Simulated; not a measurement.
## (SrS)1(AgBr)2 [001] superlattice, started as rocksalt type: from the cell to its phonons

Aim: the phonons of (SrS)1(AgBr)2 [001] superlattice, started as rocksalt type at a cell relaxed beforehand at this level.

Main program and level: unnamed code; DFT PBE, scalar-relativistic, plane waves, PAW.

The structure was built from a prototype and need not be the compound's stable phase.

## 1. The structure

Symmetry: I4/mmm, No. 139, tetragonal system. The conventional cell has a = 4.255 Å, b = 4.255 Å, c = 17.080 Å, α = 90.00°, β = 90.00°, γ = 90.00°. Ag has 1 S at 2.56 Å and 5 Br at 2.92 to 3.05 Å nearest. Nearest to Br lie 5 Ag at 2.92 to 3.05 Å and 1 Sr at 3.06 Å. Nearest to S lie 2 Ag at 2.56 Å and 4 Sr at 3.01 Å. Nearest to Sr lie 4 S at 3.01 Å and 2 Br at 3.06 Å. Farther neighbours and most contacts between anions are not listed.

## 2. Modes at Γ

The cell comes from relaxations at this level that are not shown. The zone centre is the only wavevector solved here; it holds the modes that light can see, as far as symmetry allows. The response to a homogeneous field gives the Born charges and the dielectric tensor, and its change with displacement the Raman tensors.

Contents of input.yaml:

```yaml
crystal:
  lattice:
    - [3.0089835018, 3.0089835018, 0.0]
    - [-3.0089835018, 3.0089835018, 0.0]
    - [3.0089835018, 0.0, 8.5400091338]
  atoms:
    - { symbol: Ag, position: [0.3499837885, 0.6500162115, 0.300032423] }
    - { symbol: Ag, position: [0.6500162115, 0.3499837885, 0.699967577] }
    - { symbol: Br, position: [0.8208672357, 0.1791327643, 0.3582655286] }
    - { symbol: Br, position: [0.1791327643, 0.8208672357, 0.6417344714] }
    - { symbol: S, position: [0.5, 0.5, 0.0] }
    - { symbol: Sr, position: [0.0, 0.0, 0.0] }
kpoints:
  mp_grid: { grid: [8, 8, 8] }
hamiltonian:
  xc: pbe
scf:
  occupations: { method: fixed }
output:
  eigenvalues: true
phonons:
  method: dfpt
  dielectric: true
  rigid_motions: translations
  raman: true
```

The run is started by

```console
$ dft run input.yaml --threads 4 --pin off --max-ram 14336MiB --backend cpu --events-out ev --progress --plain --runs-dir out
```

Numbers of over 12 decimals in the logs are rounded to 6 here.

Output:

```text
Warning: crystal.symmetry: narrowed to the stabiliser of the run's FFT grids — unitary ops 16 → 4. A phonons.method: dfpt run fills in the rows of the dynamical matrix that it does not solve by its symmetry operations, which is exact only for operations that map its FFT grids onto themselves: filled in by any other, the frequencies could depend on the order in which like atoms are typed, or, by more than the grids' own error, on where the crystal sits among the grids' points. Excluded: 12 operations. The run can therefore solve more perturbations, solve them on more k-points, or both, and cost more. [rest of the remark cut]
Engine: dft, x86_64-unknown-linux-gnu
Pseudopotentials: kind: paw
Pseudopotential: Ag, paw, valence charge 19, recommended cutoff 420 eV (normal), Ag.paw
Pseudopotential: Br, paw, valence charge 7, recommended cutoff 420 eV (normal), Br.paw
Pseudopotential: S, paw, valence charge 6, recommended cutoff 420 eV (normal), S.paw
Pseudopotential: Sr, paw, valence charge 10, recommended cutoff 420 eV (normal), Sr.paw
Functional definition: PBE
  parameter kappa = 0.804
  parameter beta = 0.066725
  exchange = pbe_x(kappa = kappa, mu = beta*pi^2/3)
  correlation = pbe_c(beta = beta)
Crystal: 6 atoms, lattice volume = 154.642 Å³
Basis set: ecut = 420 eV, 2997 PW (Γ), exchange–correlation on 60×60×128 points (8 copies of the dense FFT grid, shifted against one another)
Bands: 41, of which v1, the nominal top of the filled ones, is band 34 counted from 1 (33 counted from 0)
Symmetry: 16 space group operations
k-points: 260 of 512 (irreducible under 1 space group operation, time reversal used)
Non-local potential: Ag, projectors of the file, l = 0: 3, l = 1: 2, l = 2: 2, l = 3: 1
Non-local potential: Br, projectors of the file, l = 0: 2, l = 1: 2, l = 2: 2
Non-local potential: S, projectors of the file, l = 0: 2, l = 1: 2, l = 2: 2
Non-local potential: Sr, projectors of the file, l = 0: 3, l = 1: 2, l = 2: 2
PAW form: soft (Blöchl's): semilocal exchange-correlation on the pseudo side does not see the compensation charge
PAW one-centre angular grid: Ag, 590 points (default); XC on 64 Gauss nodes
PAW one-centre angular grid: Br, 110 points (default); XC on 64 Gauss nodes
PAW one-centre angular grid: S, 110 points (default); XC on 64 Gauss nodes
PAW one-centre angular grid: Sr, 110 points (default); XC on 64 Gauss nodes
Initial density: superposition of atomic densities (neutral atoms: chi_scale 0, normalization atom), corrected by the library's trained network
Initial wavefunctions: pseudopotential atomic-orbital guess
Functional: x = pbe(κ = 0.804, μ = 0.219515), c = pbe(β = 0.066725)
SCF iter   1: F=—  HF=-25199.567543 eV  |F-HF|=—  |Δ(HF+E_count)|=         —  Δρ=8.88e-4  dr2=3.32e-3  ethr=1.77e-3  ⟨swp⟩=5.6  Hψ=40379  notcnv=0  defer=1193
preconditioner: auto → Resta (q_TF=auto, 2.379 Å⁻¹)  ε∞=5.3  [insulator: Δε(μ)=0.986 eV  Ē_g=10.210 eV  n_scr=42 (ndim 8)  ℏωp=21.1 eV  f_vac=0.011  ε∞_Penn≈5.3]
SCF iter   2: F=—  HF=-25199.570110 eV  |F-HF|=—  |Δ(HF+E_count)|=   2.57e-3  Δρ=4.02e-4  dr2=2.21e-4  ethr=4.88e-6  ⟨swp⟩=3.2  Hψ=25318  notcnv=0  defer=1298
SCF iter   3: F=—  HF=-25199.570215 eV  |F-HF|=—  |Δ(HF+E_count)|=   1.05e-4  Δρ=1.81e-4  dr2=5.28e-5  ethr=3.25e-7  ⟨swp⟩=2.6  Hψ=18014  notcnv=0  defer=1294
SCF iter   4: F=—  HF=-25199.570247 eV  |F-HF|=—  |Δ(HF+E_count)|=   3.27e-5  Δρ=4.04e-5  dr2=3.52e-6  ethr=7.76e-8  ⟨swp⟩=2.0  Hψ=15786  notcnv=0  defer=1225
SCF iter   5: F=—  HF=-25199.570254 eV  |F-HF|=—  |Δ(HF+E_count)|=   7.01e-6  Δρ=2.13e-5  dr2=7.05e-7  ethr=5.18e-9  ⟨swp⟩=2.4  Hψ=16898  notcnv=0  defer=1109
SCF iter   6: F=—  HF=-25199.570255 eV  |F-HF|=—  |Δ(HF+E_count)|=   2.35e-7  Δρ=5.75e-6  dr2=5.06e-8  ethr=1.04e-9  ⟨swp⟩=2.0  Hψ=18356  notcnv=0  defer=1111
[...]
Born effective charges Z* (e; rows j = field, columns β = displacement):
    site 0:
         1.36657   -0.00000   -0.00000
         0.00000    1.36657    0.00000
        -0.00000   -0.00000    1.53422
    site 1:
         1.36657   -0.00000    0.00000
         0.00000    1.36657    0.00000
[...]
site 2:
[...]
site 3:
[...]
site 4:
[...]
-0.00000   -2.18425    0.00000
         0.00000    0.00000   -1.68488
    site 5:
         2.54218   -0.00000    0.00000
         0.00000    2.54218    0.00000
         0.00000    0.00000    2.18400
  Z* charge neutrality: 1.349e-2 e pre-enforcement
  solved inside a basis spanned on kpoints, on 8×8×8 k-points transformed towards the longest dipole: ε∞ is read to err by 2.3e-2, Z* by 2.3e-2 e (field_mesh: kpoints solves on kpoints); Z* is corrected for what the basis lacks
  Raman tensors (in the event stream and the table raman_tensors.tsv): an entry may err by 1.1e-1 Å², one of the second-order susceptibility by 2.1e-18 pm/V (basis, points and sum rule); their sum over the sites missed zero by 1.776e-15 Å² ahead of its enforcement
  optical modes at Γ without the LO–TO term, one row a degenerate level:
      ω (cm⁻¹)  modes    IR ((D/Å)²/amu)  static Raman (Å⁴/amu)  depolarisation
         22.30      2             2.3480                 0.0000               —
         22.89      2             0.0000                 9.3827           0.750
         46.13      2             2.9147                 0.0000               —
         74.05      2             0.0000                 0.6570           0.750
         78.35      1             0.6979                 0.0000               —
         94.56      1             0.0000                 0.8862           0.332
        128.08      1             0.0000                43.6865           0.487
        130.96      1             2.9835                 0.0000               —
        186.16      2             9.3634                 0.0000               —
        244.73      1             2.4617                 0.0000               —
  optical modes at Γ + LO–TO along q̂ = [1.0000, 0.0000, 0.0000]:
      ω (cm⁻¹)  modes    IR ((D/Å)²/amu)  static Raman (Å⁴/amu)  depolarisation
         22.30      1             1.1740                 0.0000               —
         22.89      2             0.0000                 9.3827           0.750
         33.19      1             0.0319                 0.0000               —
         46.13      1             1.4574                 0.0000               —
         74.05      2             0.0000                 0.6570           0.750
         78.35      1             0.6979                 0.0000               —
         79.55      1             1.1931                 0.0000               —
         94.56      1             0.0000                 0.8862           0.332
        128.08      1             0.0000                43.6865           0.487
        130.96      1             2.9835                 0.0000               —
        186.16      1             4.6817                 0.0000               —
        221.24      1             6.0882                 0.0000               —
[...]
optical modes at Γ + LO–TO along q̂ = [0.0000, 1.0000, 0.0000]:
      ω (cm⁻¹)  modes    IR ((D/Å)²/amu)  static Raman (Å⁴/amu)  depolarisation
[...]
22.89      2             0.0000                 9.3827           0.750
[...]
74.05      2             0.0000                 0.6570           0.750
[...]
94.56      1             0.0000                 0.8862           0.332
        128.08      1             0.0000                43.6865           0.487
[...]
optical modes at Γ + LO–TO along q̂ = [0.0000, 0.0000, 1.0000]:
      ω (cm⁻¹)  modes    IR ((D/Å)²/amu)  static Raman (Å⁴/amu)  depolarisation
[...]
22.89      2             0.0000                 9.3827           0.750
         46.13      2             2.9147                 0.0000               —
         74.05      2             0.0000                 0.6570           0.750
         83.91      1             0.2100                 0.0000               —
         94.56      1             0.0000                 0.8862           0.332
        128.08      1             0.0000                43.6865           0.487
        153.75      1             2.4851                 0.0000               —
        186.16      2             9.3634                 0.0000               —
        258.32      1             3.4479                 0.0000               —
[key lines of the parts left out:]
SCF converged after 9 iterations
Free energy (F): -25199.570255 eV
Fermi energy:    7.057779 eV
```

It took 19 min on 4 threads of Intel Xeon Platinum 8488C (Sapphire Rapids), shared host; peak memory 6.2 GiB.

Numbers from this step:

* gap on the k-mesh: 0.9858 eV
* volume per atom: 25.77 Å³
* sum-rule residual before enforcement: 1.90e-4 eV/Å²
* miss of the charge sum rule: 0.01349 e
* estimated error of the dielectric tensor: 0.02348
* estimated error of the Born charges: 0.02309 e
* point group: 4/mmm
* highest optical mode at the zone centre (no LO-TO term): 244.7 cm⁻¹
* lowest optical zone-centre mode: 22.3 cm⁻¹
* mean high-frequency dielectric constant: 5.506
* largest Born charge (third of the trace): 2.423 e
* mean static dielectric constant: 36.26
* top of the zone-centre spectrum with the field: 258.3 cm⁻¹

Without the LO-TO term. Patterns of degenerate modes are one choice out of their space. Modes at Γ, with each element's share of the kinetic energy:

```tsv
mode	frequency (cm⁻¹)	symmetry	Ag %	Br %	S %	Sr %
1	0.0	acoustic	44	32	6	18
2	0.0	acoustic	44	32	6	18
3	0.0	acoustic	44	32	6	18
4	22.3	Eu	55	16	8	20
5	22.3	Eu	55	16	8	20
6	22.9	Eg	99	1	0	0
7	22.9	Eg	99	1	0	0
8	46.1	Eu	1	51	9	39
9	46.1	Eu	1	51	9	39
10	74.0	Eg	1	99	0	0
11	74.0	Eg	1	99	0	0
12	78.3	A2u	51	29	1	19
13	94.6	A1g	100	0	0	0
14	128.1	A1g	0	100	0	0
15	131.0	A2u	0	37	0	63
16	186.2	Eu	0	0	77	23
17	186.2	Eu	0	0	77	23
18	244.7	A2u	6	1	93	1
```

Displacements in mode 5 (22.3 cm⁻¹), the largest set to 1:
```
Ag1  0.99  0.27  0.00
Ag2  0.99  0.27  0.00
Br3 -0.62 -0.17  0.00
Br4 -0.62 -0.17  0.00
S5  -1.00 -0.27  0.00
Sr6 -0.94 -0.26  0.00
```

Displacements in mode 17 (186.2 cm⁻¹), the largest set to 1:
```
Ag1  0.01  0.00  0.00
Ag2  0.01  0.00  0.00
Br3 -0.03  0.00  0.00
Br4 -0.03  0.00  0.00
S5   1.00  0.00  0.00
Sr6 -0.33  0.00  0.00
```

Optical modes at the zone centre, without and with the macroscopic field of the longitudinal modes; each column is sorted by frequency, so a row need not hold one and the same mode. Modes with and without the field, by row:

```tsv
rank among optical modes	no field (cm⁻¹)	q along (1, 0, 0) (cm⁻¹)	q along (0, 0, 1) (cm⁻¹)
1	22.3	22.3	22.3
2	22.3	22.9	22.3
3	22.9	22.9	22.9
4	22.9	33.2	22.9
5	46.1	46.1	46.1
6	46.1	74	46.1
7	74	74	74
8	74	78.3	74
9	78.3	79.5	83.9
10	94.6	94.6	94.6
11	128.1	128.1	128.1
12	131	131	153.8
13	186.2	186.2	186.2
14	186.2	221.2	186.2
15	244.7	244.7	258.3
```

Born charge (rows field, columns displacement) (e), principal values of the symmetric part by kind of site:

```tsv
atom	atoms with these values	low	middle	high	mean
Ag1	2	1.37	1.37	1.53	1.42
Br3	2	-1.78	-1.55	-1.55	-1.62
S5	1	-2.18	-2.18	-1.68	-2.02
Sr6	1	2.18	2.54	2.54	2.42
```

In full for S5:

```
-2.18  0.00  0.00
 0.00 -2.18  0.00
 0.00  0.00 -1.68
```

High-frequency dielectric tensor:

```
5.28 0.00 0.00
0.00 5.28 0.00
0.00 0.00 5.95
```

Static dielectric tensor (ions relaxed, fixed cell):

```
49.14  0.00  0.00
 0.00 49.14  0.00
 0.00  0.00 10.49
```

Transverse modes. Lines of the infrared spectrum (strongest = 100):

```tsv
position (cm⁻¹)	relative intensity
22	25
23	0.0
46	31
74	0.0
78	7.5
95	0.0
128	0.0
131	32
186	100
245	26
```

Activity x (w_L - w)^4 (n + 1)/w, 532 nm, 300 K; the tensors are static ones, while 532 nm light lies above the computed direct gap, where resonance would change the heights; modes without the macroscopic field alone. Raman lines, with heights relative to the strongest:

```tsv
position (cm⁻¹)	relative intensity
22	0.0
23	100
46	0.0
74	0.7
78	0.0
95	0.6
128	18
131	0.0
186	0.0
245	0.0
```

Before it was imposed, the acoustic sum rule was missed by 1.9e-4 eV/Å² and the charge sum rule by 0.013 e. Small misses are needed for a sound result but don't prove that mesh and cutoff are converged. The lowest optical mode is real, 22.3 cm⁻¹.

## 3. Isotope substitution, element Ag, natural mass 107.868 amu

An isotope changes the mass and not the force constants, so no new electronic calculation is needed; the shifts show which modes move this element.

The same force constants with the mass of Ag changed from 107.868 to 108.905 u (phonopy, no LO-TO term). Both lists are sorted by frequency; levels can cross, so a row need not hold one and the same mode. Modes under 3 cm⁻¹ are left out. Isotope shifts, by row:

```tsv
q	rank	natural mass (cm⁻¹)	changed mass (cm⁻¹)
0 0 0	4	22.3	22.24
0 0 0	5	22.3	22.24
0 0 0	6	22.89	22.78
0 0 0	7	22.89	22.78
0 0 0	8	46.13	46.13
0 0 0	9	46.13	46.13
0 0 0	10	74.05	74.05
0 0 0	11	74.05	74.05
0 0 0	12	78.35	78.16
0 0 0	13	94.56	94.11
0 0 0	14	128.1	128.1
0 0 0	15	131	130.9
0 0 0	16	186.2	186.2
0 0 0	17	186.2	186.2
0 0 0	18	244.7	244.7
```

A mode of this element alone would shift by -0.48 %. The highest zone-centre frequency without the field goes from 244.7 to 244.7 cm⁻¹ (-0.0 %). The product of the frequency ratios over all optical modes at Γ is 0.978; the product rule, (m/m′)^(3k/2) (M′/M)^(3/2) with k = 2 such atoms and M the mass of the cell, gives 0.978.

## 4. Another isotope, element Br, natural mass 79.904 amu

The same for Br, from 79.90 to 80.92 u.

The same force constants with the mass of Br changed from 79.904 to 80.916 u (phonopy, no LO-TO term). Both lists are sorted by frequency; levels can cross, so a row need not hold one and the same mode. Modes under 3 cm⁻¹ are left out. Isotope shifts, by row:

```tsv
q	rank	natural mass (cm⁻¹)	changed mass (cm⁻¹)
0 0 0	4	22.3	22.28
0 0 0	5	22.3	22.28
0 0 0	6	22.89	22.89
0 0 0	7	22.89	22.89
0 0 0	8	46.13	45.98
0 0 0	9	46.13	45.98
0 0 0	10	74.05	73.59
0 0 0	11	74.05	73.59
0 0 0	12	78.35	78.2
0 0 0	13	94.56	94.56
0 0 0	14	128.1	127.3
0 0 0	15	131	130.7
0 0 0	16	186.2	186.2
0 0 0	17	186.2	186.2
0 0 0	18	244.7	244.7
```

A mode of this element alone would shift by -0.63 %. The highest zone-centre frequency without the field goes from 244.7 to 244.7 cm⁻¹ (-0.0 %). The product of the frequency ratios over all optical modes at Γ is 0.969; the product rule, (m/m′)^(3k/2) (M′/M)^(3/2) with k = 2 such atoms and M the mass of the cell, gives 0.969.

## 5. Another isotope, element S, natural mass 32.06 amu

The same for S, from 32.06 to 33.97 u.

The same force constants with the mass of S changed from 32.060 to 33.968 u (phonopy, no LO-TO term). Both lists are sorted by frequency; levels can cross, so a row need not hold one and the same mode. Modes under 3 cm⁻¹ are left out. Isotope shifts, by row:

```tsv
q	rank	natural mass (cm⁻¹)	changed mass (cm⁻¹)
0 0 0	4	22.3	22.25
0 0 0	5	22.3	22.25
0 0 0	6	22.89	22.89
0 0 0	7	22.89	22.89
0 0 0	8	46.13	46.01
0 0 0	9	46.13	46.01
0 0 0	10	74.05	74.05
0 0 0	11	74.05	74.05
0 0 0	12	78.35	78.33
0 0 0	13	94.56	94.56
0 0 0	14	128.1	128.1
0 0 0	15	131	130.9
0 0 0	16	186.2	182.1
0 0 0	17	186.2	182.1
0 0 0	18	244.7	238.3
```

A mode of this element alone would shift by -2.85 %. The highest zone-centre frequency without the field goes from 244.7 to 238.3 cm⁻¹ (-2.6 %). The product of the frequency ratios over all optical modes at Γ is 0.922; the product rule, (m/m′)^(3k/2) (M′/M)^(3/2) with k = 1 such atoms and M the mass of the cell, gives 0.922.

## 6. Another isotope, element Sr, natural mass 87.62 amu

The same for Sr, from 87.62 to 85.91 u.

The same force constants with the mass of Sr changed from 87.620 to 85.909 u (phonopy, no LO-TO term). Both lists are sorted by frequency; levels can cross, so a row need not hold one and the same mode. Modes under 3 cm⁻¹ are left out. Isotope shifts, by row:

```tsv
q	rank	natural mass (cm⁻¹)	changed mass (cm⁻¹)
0 0 0	4	22.3	22.35
0 0 0	5	22.3	22.35
0 0 0	6	22.89	22.89
0 0 0	7	22.89	22.89
0 0 0	8	46.13	46.31
0 0 0	9	46.13	46.31
0 0 0	10	74.05	74.05
0 0 0	11	74.05	74.05
0 0 0	12	78.35	78.5
0 0 0	13	94.56	94.56
0 0 0	14	128.1	128.1
0 0 0	15	131	131.8
0 0 0	16	186.2	186.6
0 0 0	17	186.2	186.6
0 0 0	18	244.7	244.7
```

A mode of this element alone would shift by +0.99 %. The highest zone-centre frequency without the field goes from 244.7 to 244.7 cm⁻¹ (+0.0 %). The product of the frequency ratios over all optical modes at Γ is 1.025; the product rule, (m/m′)^(3k/2) (M′/M)^(3/2) with k = 1 such atoms and M the mass of the cell, gives 1.025.

## 7. Outcome

```json
{
 "space group (within 0.01 Å)": "I4/mmm",
 "volume per atom": "25.8 Å³",
 "gap on the k-mesh": "0.986 eV",
 "highest optical mode at the zone centre (no LO-TO term)": "245 cm⁻¹",
 "top of the zone-centre spectrum with the field": "258 cm⁻¹",
 "lowest optical zone-centre mode": "22.3 cm⁻¹",
 "mean high-frequency dielectric constant": "5.51",
 "mean static dielectric constant": "36.3",
 "largest Born charge (third of the trace)": "2.42 e",
 "imaginary modes at Γ (the only wavevector solved)": "none"
}
```

The structure is stable against zone-centre distortions, since no mode there is imaginary; other wavevectors were not solved, so zone-boundary instabilities are untested. Without the field, the optical modes at Γ span 22 to 245 cm⁻¹. No dispersion was computed. The highest mode in this list at Γ, 244.7 cm⁻¹, is mostly motion of S (93 % of the kinetic energy). With the macroscopic field of the longitudinal modes the top of the zone-centre spectrum lies at 258 cm⁻¹, against 245 cm⁻¹ without it. Lattice motion raises the mean dielectric constant from 5.506 to 36.26. The strongest infrared line is at 186 cm⁻¹. Averaged over orientations, the strongest Raman line at 532 nm and 300 K is at 23 cm⁻¹. The tensors are the static, non-resonant ones, while 532 nm light (2.33 eV) lies above the computed gap. The starting cell was built on a prototype and not taken from a measurement, so the phase need not exist. These are harmonic frequencies at zero temperature: anharmonic shifts, linewidths and thermal expansion are left out.

[Logs are printed without paths, hosts, clocks, repeated set-up lines and the standing remarks that a program may print on its own settings, such as how far it seeks lower states.]

[Hosts, paths, dates, database ids (printed as entryN), source tags and the programs' standing remarks are cut or masked in the printed files.]
